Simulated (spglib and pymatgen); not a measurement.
## RbZnB(PO4)2: one structure

```
CELL_PARAMETERS angstrom
      7.54681     0.00000     0.00000
     -1.83834     7.53615     0.00000
     -1.60892    -4.31806     6.49032
ATOMIC_POSITIONS crystal
  Rb 0.27500 0.66160 0.41690
  Rb 0.72500 0.33840 0.58310
  Zn 0.19840 0.29430 0.74110
  Zn 0.80160 0.70570 0.25890
  B  0.29770 0.07360 0.06930
  B  0.70230 0.92640 0.93070
  P  0.03480 0.10990 0.27540
  P  0.96520 0.89010 0.72460
  P  0.44970 0.77860 0.08140
  P  0.55030 0.22140 0.91860
  O  0.19980 0.18570 0.20340
  O  0.80020 0.81430 0.79660
  O  0.26190 0.58060 0.97570
  O  0.73810 0.41940 0.02430
  O  0.08440 0.29630 0.49570
  O  0.91560 0.70370 0.50430
  O  0.98140 0.10130 0.74960
  O  0.01860 0.89870 0.25040
  O  0.44710 0.24550 0.07780
  O  0.55290 0.75450 0.92220
  O  0.59580 0.01510 0.83730
  O  0.40420 0.98490 0.16270
  O  0.16200 0.90490 0.85650
  O  0.83800 0.09510 0.14350
  O  0.40930 0.18490 0.72440
  O  0.59070 0.81510 0.27560
```

**Question.** Convert this structure to an XYZ file.

**Answer.** 
```xyz
26
Lattice="7.5468 0.0000 0.0000 -1.8383 7.5362 0.0000 -1.6089 -4.3181 6.4903" Properties=species:S:1:pos:R:3 pbc="T T T"
Rb     0.1884     3.1857     2.7058
Rb     3.9112     0.0324     3.7845
Zn    -0.2361    -0.9822     4.8100
Zn     4.3357     4.2003     1.6803
B      1.9999     0.2554     0.4498
B      2.0997     2.9627     6.0405
P     -0.3825    -0.3610     1.7874
P      4.4820     3.5791     4.7029
P      1.8315     5.5162     0.5283
P      2.2680    -2.2981     5.9620
O      0.8392     0.5212     1.3201
O      3.2603     2.6969     5.1702
O     -0.6607     0.1624     6.3326
O      4.7602     3.0557     0.1577
O     -0.7053     0.0925     3.2173
O      4.8048     3.1256     3.2731
O      6.0142    -2.4734     4.8651
O     -1.9146     5.6915     1.6252
O      2.7977     1.5142     0.5049
O      1.3019     1.7039     5.9854
O      3.1215    -3.5017     5.4343
O      0.9781     6.7198     1.0560
O     -1.8190     3.1210     5.5590
O      5.9185     0.0970     0.9314
O      1.5835    -1.7346     4.7016
O      2.5160     4.9527     1.7887
```

Structure: Materials Project mp-557658, relaxed with DFT. (spglib and pymatgen; tolerance 0.01 Å.)
